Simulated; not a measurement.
# Functionals side by side, with their cost (level): CsGeI3 (Cm, 5 atoms in the cell)

```yaml
crystal:
  lattice:
    - [4.24705, -4.42216, 0.00000]
    - [4.24705, 4.42216, 0.00000]
    - [-0.21039, 0.00000, 5.86389]
  atoms:
    - { symbol: Cs, position: [0.08465, 0.08465, 0.41624] }
    - { symbol: Ge, position: [0.62905, 0.62905, 0.88353] }
    - { symbol: I, position: [0.57020, 0.57020, 0.40799] }
    - { symbol: I, position: [0.07120, 0.62090, 0.90212] }
    - { symbol: I, position: [0.62090, 0.07120, 0.90212] }
```

Program: an electronic-structure code, default PAW files made with PBE; each row names its functional.

Base settings: basis.ecutwfc = 420 eV; kpoints.mp_grid.grid = 3 3 3; hamiltonian.xc = pbe0; hamiltonian.pseudopotentials = {kind: paw} (the program's default PAW files); scf.occupations.method = gaussian; scf.occupations.width = 0.05 eV.

Differences are taken from PBE0, a reference of convenience: it is no measurement, and no ranking of the functionals follows.

Core times come from one kind of shared machine and are given to one figure; runs under 30 s give none.

The starting cell comes from a database of computed structures (which also holds hypothetical and non-ambient phases and stackings), without a prior relaxation at this level. Its lattice was rescaled by a random factor within 2.5 % of one. Spin-orbit coupling is off. The program's pressure includes its estimate of the finite-basis (Pulay) stress. Another mesh or the band path of this cell gives a smaller gap, so this value is not converged in the mesh.

| level | gap on the mesh less reference (eV) | pressure less reference (GPa) | largest difference in the force on any atom (eV/Å) | core time / reference (rough) |
|---|---|---|---|---|
| PBEsol | -1.336 | -0.90 | 0.107 | – |
| HSE06 | -0.657 | 0.01 | 0.019 | 2 |
| PBE0 | 0.000 | 0.00 | 0.000 | 1 |

PBEsol ran in under 30 s, against roughly 300 s for PBE0.

Keys are those of the program.
